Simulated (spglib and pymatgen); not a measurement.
Simulated powder pattern, Cu Kα1, λ = 1.54056 Å (kinematic, ideal powder, no thermal factors, no anomalous dispersion; the 14 strongest lines at most, above 1 %, up to 2θ = 90°):

```json
[
 {"2θ (°)": "18.66", "I/Imax (%)": "60"},
 {"2θ (°)": "19.32", "I/Imax (%)": "51"},
 {"2θ (°)": "24.68", "I/Imax (%)": "50"},
 {"2θ (°)": "26.99", "I/Imax (%)": "100"},
 {"2θ (°)": "28.67", "I/Imax (%)": "17"},
 {"2θ (°)": "32.35", "I/Imax (%)": "29"},
 {"2θ (°)": "32.61", "I/Imax (%)": "49"},
 {"2θ (°)": "33.01", "I/Imax (%)": "58"},
 {"2θ (°)": "37.61", "I/Imax (%)": "15"},
 {"2θ (°)": "37.84", "I/Imax (%)": "13"},
 {"2θ (°)": "46.60", "I/Imax (%)": "36"},
 {"2θ (°)": "50.80", "I/Imax (%)": "15"},
 {"2θ (°)": "51.07", "I/Imax (%)": "32"},
 {"2θ (°)": "61.52", "I/Imax (%)": "18"}
]
```

**Question.** To which candidate does the pattern belong?
A) K2TcH9, P-62m (No. 189), a = b = 9.5032 Å, c = 5.5301 Å, α = β = 90.00°, γ = 120.00°
B) K2H4Pt, I4/mmm (No. 139), a = b = 5.7491 Å, c = 7.7224 Å, α = β = γ = 90.00°
C) KAlH4, I4₁/a, origin choice 1 (No. 88), a = b = 5.3408 Å, c = 12.5030 Å, α = β = γ = 90.00°

**Answer.** A, K2TcH9, P-62m (No. 189), a = b = 9.5032 Å, c = 5.5301 Å, α = β = 90.00°, γ = 120.00°

Other candidates: K2H4Pt, DFT-relaxed, Materials Project mp-1223664; KAlH4, DFT-relaxed, Materials Project mp-644486.

Structure: Materials Project mp-1211633, relaxed with DFT. (spglib and pymatgen; tolerance 0.01 Å.)
